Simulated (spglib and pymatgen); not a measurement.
## GdGa in Cmcm

Space group Cmcm (No. 63); a = 4.254 Å, b = 11.076 Å, c = 4.143 Å, α = β = γ = 90.00°

```tsv
atom	site	symmetry	x	y	z
Gd	4c	m2m	0.0000	0.3559	0.2500
Ga	4c	m2m	0.0000	0.0697	0.2500
```

All Ga atoms are moved by 0.15 Å along [001], the rest is kept.

Problem. Give the symmetry of the changed crystal and its independent sites.

Solution. Orthorhombic, point group mm2 (order 4, from 8), Pearson symbol oS8. Sites in one of the equivalent settings:

Space group Cmc2₁ (No. 36); a = 4.254 Å, b = 11.076 Å, c = 4.143 Å, α = 90.00°, β = 90.00°, γ = 90.00°

| atom | site | symmetry | x | y | z |
|---|---|---|---|---|---|
| Gd | 4a | m.. | 0.0000 | 0.3559 | 0.2500 |
| Ga | 4a | m.. | 0.0000 | 0.0697 | 0.2862 |

Structure: Materials Project mp-20353, relaxed with DFT. By spglib and pymatgen, symprec 0.01 Å.
